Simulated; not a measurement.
# Se on Ir(111): change of the work function

How does Se on the fcc site change the work function of Ir(111) as the layer fills?

Method: plane-wave DFT, PBE, built-in PAW.

This is a report of a sequence of runs, with most program output left out.

## Step 1: Starting point

The cell holds 4 atoms: 4 Ir. Cell: a = 2.715 Å, b = 2.715 Å, c = 24.651 Å, α = 90.0°, β = 90.0°, γ = 60.0°. Vacuum lies along c.

## Step 2: The clean slab

The bare slab comes first, as the zero from which every change is counted. The two lowest layers are held at bulk places and the upper ones relax. The dipole correction removes the false field that a one-sided slab makes across the periodic vacuum, so each face gets a flat vacuum level of its own.

File input.yaml:

```yaml
crystal:
  lattice:
    - [2.7152900398, 0.0, 0.0]
    - [1.3576450199, 2.3515101531, 0.0]
    - [0.0, 0.0, 24.6510751011]
  atoms:
    - { symbol: Ir, position: [0.0, 0.0, 0.3650956383] }
    - { symbol: Ir, position: [0.3333333333, 0.3333333333, 0.4550318794] }
    - { symbol: Ir, position: [0.6666666667, 0.6666666667, 0.5449681206] }
    - { symbol: Ir, position: [0.0, 0.0, 0.6349043617] }
kpoints:
  mp_grid: { grid: [12, 12, 1] }
hamiltonian:
  xc: pbe
scf:
  occupations: { method: fermi_dirac, width: 0.1 }
  convergence: { dr2_threshold: 1.0e-08 }
efield:
  axis: 3
  dipole_correction: true
  ramp_position: 0.97
  ramp_width: 0.06
relax:
  f_tol: 0.02
  max_steps: 60
  constraints: [{ sites: [0, 1] }]
output:
  write_potential: true
  write_density: true
  volumetric_format: npy
```

On the command line:

```console
> dft run input.yaml --threads 4 --pin off --max-ram 16384MiB --backend cpu --events-out ev --progress --plain --runs-dir out
```

It took 11 s on 4 threads of Arm Neoverse V1, shared host; peak memory 0.54 GiB.

The steps of the relaxation:

| step | energy less that of the first step (eV) | largest force component (eV/Å) |
| --- | --- | --- |
| 1 | 0.0000 | 0.1352 |
| 2 | 0.0012 | 0.2063 |
| 3 | -0.0009 | 0.0028 |

Relaxation step 2 was tried and not accepted.

The run keeps the 6 symmetry operations that it works with, so distortions that break them were not tested.

The atoms that moved most (Å):

| atom | dx | dy | dz | length |
| --- | --- | --- | --- | --- |
| Ir4 | 0.000 | 0.000 | -0.016 | 0.016 |

This step gave:

```yaml
energy_at_zero_smearing: -47739.4651 eV
work_function_upper_face: 5.486 eV
dipole_along_the_normal: 2.68e-4 e·Å
```

Running mean over 2.217 Å of the planar mean; the ramp of the sawtooth is left out. The electron's electrostatic potential energy less the Fermi level by z:

| z (Å) | electron's electrostatic potential energy less the Fermi level (eV) |
| --- | --- |
| 4 | 5.49 |
| 5 | 5.49 |
| 6 | 5.42 |
| 7 | 4.28 |
| 8 | -5.49 |
| 9 | -12.7 |
| 10 | -13.3 |
| 11 | -13.5 |
| 12 | -13.6 |
| 13 | -13.6 |
| 14 | -13.6 |
| 15 | -13.3 |
| 16 | -11.7 |
| 17 | -0.753 |
| 18 | 5.04 |
| 19 | 5.46 |
| 20 | 5.48 |
| 21 | 5.49 |

The relaxation took 3 steps and lowered the energy by 9.4e-4 eV; the largest force on the free atoms ends at 0.0028 eV/Å.

The work function of the upper face is 5.49 eV.

## Step 3: Adsorbate added, k-mesh 4×4×1, coverage 0.111 ML

System of this step: Se/Ir(111). The cell holds 37 atoms: 36 Ir and 1 Se. Its edges and angles: a = 8.146 Å, b = 8.146 Å, c = 26.819 Å, α = 90.0°, β = 90.0°, γ = 60.0°. Vacuum lies along c.

The clean slab as it ended is repeated in the plane and the adsorbate is set on one face; the cell's size fixes the coverage, and the k-mesh shrinks with it to keep the sampling density about even. Adsorbate and upper layers relax, since the dipole depends on the height.

File input.yaml:

```yaml
crystal:
  lattice:
    - [8.1458701194, 0.0, 0.0]
    - [4.0729350597, 7.0545304593, 0.0]
    - [0.0, 0.0, 26.8191686123]
  atoms:
    - { symbol: Ir, position: [0.0, 0.0, 0.3355808724] }
    - { symbol: Ir, position: [0.1111111111, 0.1111111111, 0.4182465607] }
    - { symbol: Ir, position: [0.2222222222, 0.2222222222, 0.5008160157] }
    - { symbol: Ir, position: [0.0, 0.0, 0.5829890966] }
    - { symbol: Ir, position: [0.0, 0.3333333333, 0.3355808724] }
    - { symbol: Ir, position: [0.1111111111, 0.4444444444, 0.4182465607] }
    - { symbol: Ir, position: [0.2222222222, 0.5555555556, 0.5008160157] }
    - { symbol: Ir, position: [0.0, 0.3333333333, 0.5829890966] }
[... 25 atom lines left out ...]
    - { symbol: Ir, position: [0.7777777778, 0.7777777778, 0.4182465607] }
    - { symbol: Ir, position: [0.8888888889, 0.8888888889, 0.5008160157] }
    - { symbol: Ir, position: [0.6666666667, 0.6666666667, 0.5829890966] }
    - { symbol: Se, position: [0.1111111111, 0.1111111111, 0.6644191276] }
kpoints:
  mp_grid: { grid: [4, 4, 1] }
hamiltonian:
  xc: pbe
scf:
  occupations: { method: fermi_dirac, width: 0.1 }
  convergence: { dr2_threshold: 1.0e-08 }
efield:
  axis: 3
  dipole_correction: true
  ramp_position: 0.97
  ramp_width: 0.06
relax:
  f_tol: 0.02
  max_steps: 60
  constraints:
    - { sites: [0, 1, 4, 5, 8, 9, 12, 13, 16, 17, 20, 21, 24, 25, 28, 29, 32, 33] }
output:
  write_potential: true
  write_density: true
  volumetric_format: npy
```

The job ended after 11 min (4 threads; peak memory 9.8 GiB; 33 min of CPU time).

Relaxation path:

| step | energy less that of the first step (eV) | largest force component (eV/Å) |
| --- | --- | --- |
| 1 | 0.0000 | 2.7714 |
| 2 | -0.5615 | 0.8889 |
| 3 | -0.6062 | 0.2569 |
| 4 | -0.6112 | 0.0428 |
| 5 | -0.6116 | 0.0098 |

The run keeps the 6 symmetry operations that it works with, so distortions that break them were not tested.

The atoms that moved most (Å):

| atom | dx | dy | dz | length |
| --- | --- | --- | --- | --- |
| Se37 | 0.000 | 0.000 | -0.278 | 0.278 |
| Ir8 | 0.000 | 0.050 | 0.067 | 0.083 |
| Ir4 | -0.043 | -0.025 | 0.067 | 0.083 |
| Ir16 | 0.043 | -0.025 | 0.067 | 0.083 |
| Ir32 | -0.027 | 0.016 | -0.003 | 0.032 |
| Ir20 | 0.027 | 0.016 | -0.003 | 0.032 |
| Ir24 | 0.000 | -0.031 | -0.003 | 0.032 |
| Ir11 | 0.000 | 0.009 | 0.010 | 0.013 |

The relaxed structure:

```xyz
37
Lattice="8.1459 0.0000 0.0000 4.0729 7.0545 0.0000 0.0000 0.0000 26.8192" Properties=species:S:1:pos:R:3
Ir    0.0000    0.0000    9.0000
Ir    1.3576    0.7838   11.2170
Ir    2.7072    1.5630   13.4411
Ir   -0.0431   -0.0249   15.7022
Ir    1.3576    2.3515    9.0000
Ir    2.7153    3.1353   11.2170
Ir    4.0717    3.9199   13.4303
Ir    1.3576    2.4012   15.7022
Ir    2.7153    4.7030    9.0000
Ir    4.0729    5.4869   11.2170
Ir    5.4306    6.2801   13.4411
Ir    2.7156    4.7028   15.6233
Ir    2.7153    0.0000    9.0000
Ir    4.0729    0.7838   11.2170
Ir    5.4306    1.5663   13.4303
Ir    2.7584   -0.0249   15.7022
Ir    4.0729    2.3515    9.0000
Ir    5.4306    3.1353   11.2170
Ir    6.7894    3.9199   13.4303
Ir    4.1002    2.3672   15.6324
Ir    5.4306    4.7030    9.0000
Ir    6.7882    5.4869   11.2170
Ir    8.1428    6.2725   13.4362
Ir    5.4306    4.6716   15.6324
Ir    5.4306    0.0000    9.0000
Ir    6.7882    0.7838   11.2170
Ir    8.1540    1.5630   13.4411
Ir    5.4306    0.0004   15.6233
Ir    6.7882    2.3515    9.0000
Ir    8.1459    3.1353   11.2170
Ir    9.5035    3.9157   13.4362
Ir    6.7610    2.3672   15.6324
Ir    8.1459    4.7030    9.0000
Ir    9.5035    5.4869   11.2170
Ir   10.8642    6.2725   13.4362
Ir    8.1456    4.7028   15.6233
Se    1.3576    0.7838   17.5410
```

This step gave:

```
energy at zero smearing        : -435126.3630 eV
work function, upper face      : 5.020 eV
work function, lower face      : 5.497 eV
dipole along the normal        : 0.1516 e·Å
step between the vacuum levels : -0.4774 eV
```

Running mean over 2.217 Å of the planar mean; the ramp of the sawtooth is left out. Electron's electrostatic potential energy less the Fermi level against z:

| z (Å) | electron's electrostatic potential energy less the Fermi level (eV) |
| --- | --- |
| 3.5 | 5.50 |
| 4.0 | 5.50 |
| 4.5 | 5.50 |
| 5.0 | 5.49 |
| 5.5 | 5.48 |
| 6.0 | 5.42 |
| 6.5 | 5.19 |
| 7.0 | 4.29 |
| 7.5 | 0.787 |
| 8.0 | -5.49 |
| 8.5 | -10.8 |
| 9.0 | -12.7 |
| 9.5 | -13.1 |
| 10.0 | -13.3 |
| 10.5 | -13.4 |
| 11.0 | -13.5 |
| 11.5 | -13.6 |
| 12.0 | -13.5 |
| 12.5 | -13.5 |
| 13.0 | -13.5 |
| 13.5 | -13.5 |
| 14.0 | -13.5 |
| 14.5 | -13.4 |
| 15.0 | -13.3 |
| 15.5 | -13.0 |
| 16.0 | -12.1 |
| 16.5 | -8.13 |
| 17.0 | -2.06 |
| 17.5 | 2.24 |
| 18.0 | 3.71 |
| 18.5 | 4.28 |
| 19.0 | 4.65 |
| 19.5 | 4.92 |
| 20.0 | 5.00 |
| 20.5 | 5.02 |
| 21.0 | 5.02 |
| 21.5 | 5.02 |
| 22.0 | 5.02 |
| 22.5 | 5.02 |
| 23.0 | 5.02 |
| 23.5 | 5.02 |

The relaxation took 5 steps and lowered the energy by 0.61 eV; the largest force on the free atoms ends at 0.0098 eV/Å.

The covered face has 5.02 eV, -0.47 eV against the clean one; the bare back face has moved by +0.00 eV, a measure of how thin the slab is.

## Step 4: The covered slab, k-mesh 6×6×1, coverage 0.25 ML

System of this step: Se/Ir(111). The cell holds 17 atoms: 16 Ir and 1 Se. Cell: a = 5.431 Å, b = 5.431 Å, c = 26.819 Å, α = 90.0°, β = 90.0°, γ = 60.0°. Vacuum lies along c.

Another coverage, to see how the dipoles act on each other as their distance changes.

File input.yaml:

```yaml
crystal:
  lattice:
    - [5.4305800796, 0.0, 0.0]
    - [2.7152900398, 4.7030203062, 0.0]
    - [0.0, 0.0, 26.8191686123]
  atoms:
    - { symbol: Ir, position: [0.0, 0.0, 0.3355808724] }
    - { symbol: Ir, position: [0.1666666667, 0.1666666667, 0.4182465607] }
    - { symbol: Ir, position: [0.3333333333, 0.3333333333, 0.5008160157] }
    - { symbol: Ir, position: [0.0, 0.0, 0.5829890966] }
    - { symbol: Ir, position: [0.0, 0.5, 0.3355808724] }
    - { symbol: Ir, position: [0.1666666667, 0.6666666667, 0.4182465607] }
    - { symbol: Ir, position: [0.3333333333, 0.8333333333, 0.5008160157] }
    - { symbol: Ir, position: [0.0, 0.5, 0.5829890966] }
    - { symbol: Ir, position: [0.5, 0.0, 0.3355808724] }
    - { symbol: Ir, position: [0.6666666667, 0.1666666667, 0.4182465607] }
    - { symbol: Ir, position: [0.8333333333, 0.3333333333, 0.5008160157] }
    - { symbol: Ir, position: [0.5, 0.0, 0.5829890966] }
    - { symbol: Ir, position: [0.5, 0.5, 0.3355808724] }
    - { symbol: Ir, position: [0.6666666667, 0.6666666667, 0.4182465607] }
    - { symbol: Ir, position: [0.8333333333, 0.8333333333, 0.5008160157] }
    - { symbol: Ir, position: [0.5, 0.5, 0.5829890966] }
    - { symbol: Se, position: [0.1666666667, 0.1666666667, 0.6644191276] }
kpoints:
  mp_grid: { grid: [6, 6, 1] }
hamiltonian:
  xc: pbe
scf:
  occupations: { method: fermi_dirac, width: 0.1 }
  convergence: { dr2_threshold: 1.0e-08 }
efield:
  axis: 3
  dipole_correction: true
  ramp_position: 0.97
  ramp_width: 0.06
relax:
  f_tol: 0.02
  max_steps: 60
  constraints: [{ sites: [0, 1, 4, 5, 8, 9, 12, 13] }]
output:
  dos: { projected: true, e_range: [-8, 4] }
  write_potential: true
  write_density: true
  volumetric_format: npy
  elf: true
```

It took 2.2 min on 4 threads; peak memory 2.9 GiB.

The steps of the relaxation:

| step | energy less that of the first step (eV) | largest force component (eV/Å) |
| --- | --- | --- |
| 1 | 0.0000 | 2.7200 |
| 2 | -0.4663 | 0.6534 |
| 3 | -0.4958 | 0.1637 |
| 4 | -0.4992 | 0.0298 |
| 5 | -0.4994 | 0.0065 |

The run keeps the 6 symmetry operations that it works with, so distortions that break them were not tested.

The atoms that moved most (Å):

| atom | dx | dy | dz | length |
| --- | --- | --- | --- | --- |
| Se17 | 0.000 | 0.000 | -0.273 | 0.273 |
| Ir8 | 0.000 | 0.029 | 0.043 | 0.052 |
| Ir4 | -0.025 | -0.014 | 0.043 | 0.052 |
| Ir12 | 0.025 | -0.014 | 0.043 | 0.052 |
| Ir7 | 0.000 | 0.001 | 0.011 | 0.011 |
| Ir11 | 0.001 | -0.001 | 0.011 | 0.011 |
| Ir3 | -0.001 | -0.001 | 0.011 | 0.011 |
| Ir15 | 0.000 | 0.000 | 0.010 | 0.010 |

Final coordinates:

```xyz
17
Lattice="5.4306 0.0000 0.0000 2.7153 4.7030 0.0000 0.0000 0.0000 26.8192" Properties=species:S:1:pos:R:3
Ir    0.0000    0.0000    9.0000
Ir    1.3576    0.7838   11.2170
Ir    2.7140    1.5670   13.4422
Ir   -0.0249   -0.0144   15.6787
Ir    1.3576    2.3515    9.0000
Ir    2.7153    3.1353   11.2170
Ir    4.0729    3.9206   13.4422
Ir    1.3576    2.3802   15.6787
Ir    2.7153    0.0000    9.0000
Ir    4.0729    0.7838   11.2170
Ir    5.4318    1.5670   13.4422
Ir    2.7402   -0.0144   15.6787
Ir    4.0729    2.3515    9.0000
Ir    5.4306    3.1353   11.2170
Ir    6.7882    3.9192   13.4417
Ir    4.0729    2.3515   15.6324
Se    1.3576    0.7838   17.5464
```

This step gave:

| Item | Value |
| --- | --- |
| energy at zero smearing | -196428.9082 eV |
| work function, upper face | 4.628 eV |
| work function, lower face | 5.507 eV |
| dipole along the normal | 0.1240 e·Å |
| step between the vacuum levels | -0.8783 eV |

The density of states has structure finer than the step of the table below, so its rows give means over 0.5 eV, whole bins alone (the curve runs from -8 to 1.98 eV). Peaks (eV: height): -5.44: 36.1, -4.12: 36.9, -3.94: 58.8, -3.37: 39.5, -3.19: 42.3, -3.04: 39.6, -2.95: 53.0.

Table of density of states by energy, zero at the Fermi level; means over each step:

energy (eV), density of states (states/eV a cell) and a bar from the least value:
```
     -7.5        9.1 
     -7.0       13.3 #######
     -6.5       19.7 #################
     -6.0       17.0 #############
     -5.5       16.7 ############
     -5.0       16.5 ############
     -4.5       17.2 #############
     -4.0       23.9 ########################
     -3.5       26.9 #############################
     -3.0       27.4 ##############################
     -2.5       15.8 ###########
     -2.0       19.2 #################
     -1.5       15.2 ##########
     -1.0       20.1 ##################
     -0.5       19.2 #################
      0.0       17.4 ##############
      0.5       20.8 ###################
      1.0       18.9 ################
      1.5        9.9 #
```

Projected DOS per atom over height of the atomic layer and energy from the Fermi level. Layers: Ir4 Ir4 Ir4 Ir4 Se from below.

Ten even steps from '_' (0.12 states/eV) to '@' (2.18 states/eV), each cell a mean:
```
..______..
::::--==::
==****==::
****++==__
++----==..
**==--++..
**==--++__
++--==++..
**====++::
++----++::
##==--==::
@@****%%::
********::
==++++++++
--==++==++
--==--==::
--==--==::
--++==::__
--****==..
..++++::__
..====..__
__....____
```
Columns: height of the atomic layer (Å) from 9 to 17.5 (not evenly spaced); rows upwards: energy from the Fermi level (eV) from -7.96 to 1.95.

Electrostatic potential energy in the ca plane at fractional y = 0.167, with atoms of Ir and Se within 0.2 Å of it. With pseudopotentials it is smooth inside the atoms' cores, unlike the true potential.

Ten even steps from '0' (-44 eV) to '9' (11 eV), each cell a mean:
```
43478888889853368864368888999999999999999999
53478887888853368864468999999999999999999999
76788742368876688886689999999999999999999999
88888400027888899998899999999999999999999999
99997200016899999999999999999999999999999999
88888400027888889988889999999999999999999999
65688753468876678876679999999999999999999999
43478888889853368863368999999999999999999999
53478887888853368864468888899999999999999999
76788742368876688887778655689999999999999999
88888400027888899998887567569999999999999999
99997200016899999999886577658999999999999999
88888400027888889988887566569999999999999999
65688753468876678876678755689999999999999999
```
Columns run along c (16.0 Å, from fractional 0.32 to 0.92 of the cell; values clipped at the 3rd and 97th percentile), rows up along a (5.4 Å). Atoms in or near the plane, at fractional coordinates: Ir at (0.42, 0.17), Ir at (0.42, 0.67), Se at (0.65, 0.17).

Valence density in the ca plane at fractional y = 0.167, with atoms of Ir and Se within 0.2 Å of it. It is the smooth field of the valence electrons, not physical close to the nuclei.

Ten steps, logarithmic in the rise over the least value, from '0' (0 e/Å³) to '9' (31 e/Å³), each cell a mean:
```
34321112111234321223431111100000000000000000
34321112211234321223321100000000000000000000
22211244431122221122221000000000000000000000
11112367642111111111110000000000000000000000
11112467752111111111110000000000000000000000
11111366642111111111111000000000000000000000
23221234321122221123321000000000000000000000
34321112111234321234431100000000000000000000
34321112211234321123321111100000000000000000
22211244431122221112222233210000000000000000
11112367642111111111112478521000000000000000
11112467752111110011112599731000000000000000
11111366642111111111112367521000000000000000
23221234321123221122222223210000000000000000
```
Columns run along c (16.0 Å, from fractional 0.32 to 0.92 of the cell), rows up along a (5.4 Å). Atoms in or near the plane, at fractional coordinates: Ir at (0.42, 0.17), Ir at (0.42, 0.67), Se at (0.65, 0.17).

ELF in the ca plane at fractional y = 0.167, with atoms of Ir and Se within 0.2 Å of it. It is the smooth field of the valence electrons, not physical close to the nuclei.

Values, 8 rows by 16 columns, each cell a mean:
```
0.42 0.29 0.30 0.29 0.37 0.35 0.33 0.40 0.37 0.55 0.35 0.05 0.00 0.00 0.00 0.00
0.31 0.29 0.47 0.38 0.31 0.29 0.27 0.32 0.23 0.10 0.04 0.01 0.00 0.00 0.00 0.00
0.32 0.29 0.56 0.48 0.30 0.25 0.21 0.35 0.23 0.03 0.00 0.00 0.00 0.00 0.00 0.00
0.31 0.29 0.49 0.39 0.30 0.28 0.26 0.33 0.23 0.09 0.03 0.00 0.00 0.00 0.00 0.00
0.42 0.29 0.30 0.29 0.37 0.35 0.33 0.40 0.36 0.53 0.33 0.05 0.00 0.00 0.00 0.00
0.31 0.29 0.47 0.38 0.31 0.29 0.26 0.29 0.58 0.77 0.69 0.15 0.01 0.00 0.00 0.00
0.32 0.30 0.56 0.48 0.30 0.24 0.20 0.30 0.49 0.53 0.79 0.21 0.01 0.00 0.00 0.00
0.31 0.29 0.49 0.39 0.30 0.28 0.26 0.29 0.59 0.75 0.70 0.16 0.01 0.00 0.00 0.00
```
Columns run along c (16.0 Å, from fractional 0.32 to 0.92 of the cell), rows up along a (5.4 Å). Atoms in or near the plane, at fractional coordinates: Ir at (0.42, 0.17), Ir at (0.42, 0.67), Se at (0.65, 0.17).

The relaxation took 5 steps and lowered the energy by 0.50 eV; the largest force on the free atoms ends at 0.0065 eV/Å.

By hand: a sheet of dipoles makes a step −p/(ε₀A) in the electron's potential. With e/ε₀ = 180.95 V·Å, p = 0.1240 e·Å and A = 25.54 Å², that is −180.95 × (0.1240) / 25.54 = -0.878 eV, and the two vacuum levels of the run differ by -0.878 eV.

The covered face has 4.63 eV, -0.86 eV against the clean one; the bare back face has moved by +0.01 eV, a measure of how thin the slab is.

## Step 5: The covered slab, k-mesh 6×6×1, coverage 0.5 ML

System of this step: Se/Ir(111). The cell holds 18 atoms: 16 Ir and 2 Se. Cell: a = 5.431 Å, b = 5.431 Å, c = 26.819 Å, α = 90.0°, β = 90.0°, γ = 60.0°. Vacuum lies along c.

Changes to input.yaml since step 4:

```diff
@@ -23,2 +23,3 @@
     - { symbol: Se, position: [0.1666666667, 0.1666666667, 0.6644191276] }
+    - { symbol: Se, position: [0.6666666667, 0.1666666667, 0.6644191276] }
 kpoints:
```

The job ended after 4 min (4 threads; peak memory 3.5 GiB).

(Part 1 of 2 ends here.)

[Logs are printed without paths, hosts, clocks, repeated set-up lines and the standing remarks that a program may print on its own settings, such as how far it seeks lower states.]

[Hosts, paths, dates, database ids (printed as entryN), source tags and the programs' standing remarks are cut or masked in the printed files.]

[Maps of the electrostatic potential energy from the program leave out the sawtooth potential of an applied field or a dipole correction, so their vacuum need not be flat; planar profiles and work functions include it.]

[The density of states shown here was stored with 400 of the rows of the run's finer table, so its peaks can read low, often by over a quarter, or be missed, and its means over a window can be off by a tenth or more.]
